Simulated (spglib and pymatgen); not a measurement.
Simulated powder pattern, Cu Kα1, λ = 1.54056 Å (kinematic, ideal powder, no thermal factors, no anomalous dispersion; the 14 strongest lines at most, above 1 %, up to 2θ = 90°):

```json
[
 {"2θ (°)": "23.54", "I/Imax (%)": "40"},
 {"2θ (°)": "35.42", "I/Imax (%)": "52"},
 {"2θ (°)": "36.09", "I/Imax (%)": "100"},
 {"2θ (°)": "37.23", "I/Imax (%)": "15"},
 {"2θ (°)": "44.10", "I/Imax (%)": "44"},
 {"2θ (°)": "50.59", "I/Imax (%)": "11"},
 {"2θ (°)": "52.33", "I/Imax (%)": "13"},
 {"2θ (°)": "57.79", "I/Imax (%)": "25"},
 {"2θ (°)": "59.05", "I/Imax (%)": "15"},
 {"2θ (°)": "64.13", "I/Imax (%)": "14"},
 {"2θ (°)": "66.39", "I/Imax (%)": "19"},
 {"2θ (°)": "70.78", "I/Imax (%)": "11"},
 {"2θ (°)": "75.86", "I/Imax (%)": "21"},
 {"2θ (°)": "76.56", "I/Imax (%)": "6.8"}
]
```

Pick the candidate that matches the pattern.
(A) La3(SiNi)4, Immm (No. 71), a = 4.1189 Å, b = 4.1723 Å, c = 23.5930 Å, α = β = γ = 90.00°
(B) Sc(SiNi)2, I4/mmm (No. 139), a = b = 3.8054 Å, c = 9.4903 Å, α = β = γ = 90.00°
(C) Lu(SiNi)2, I4/mmm (No. 139), a = b = 3.8870 Å, c = 9.4303 Å, α = β = γ = 90.00°
(D) La(SiNi)2, I4/mmm (No. 139), a = b = 4.1036 Å, c = 9.6519 Å, α = β = γ = 90.00°

D, La(SiNi)2, I4/mmm (No. 139), a = b = 4.1036 Å, c = 9.6519 Å, α = β = γ = 90.00°

Other candidates: Sc(SiNi)2, DFT-relaxed, Materials Project mp-3587; La3(SiNi)4, DFT-relaxed, Materials Project mp-568370; Lu(SiNi)2, DFT-relaxed, Materials Project mp-12100.

The structure is the DFT-relaxed one (GGA, GGA+U or r2SCAN) of Materials Project entry mp-5898. (spglib and pymatgen; tolerance 0.01 Å.)
